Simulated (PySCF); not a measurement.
Na3, SMILES [Na][Na][Na] (connectivity only; charge and spin as stated), neutral, multiplicity 2.

Geometry optimised at B3LYP-D3(BJ)/def2-TZVP.

Calculation: B3LYP/def2-TZVPD (PySCF).

Gas-phase values at a fixed geometry.

The total energy is -486.91006 hartree, the point group is C2v and the α spin, highest occupied and lowest empty level is -2.93 and -1.58 eV. The β spin, highest occupied and lowest empty level comes out as -3.89 and -1.79 eV and the dipole moment comes out as 0.06 D. The quadrupole, principal values (traceless, Buckingham form, about the centre of nuclear charge) is -5.91, -3.59, 9.49 D·Å and the mean static polarisability comes out as 392.8 bohr³ (58.20 Å³). The polarisability, principal values is 246.4, 329.6, 602.3 bohr³ and the ⟨S²⟩ comes out as 0.767 (pure state 0.75).
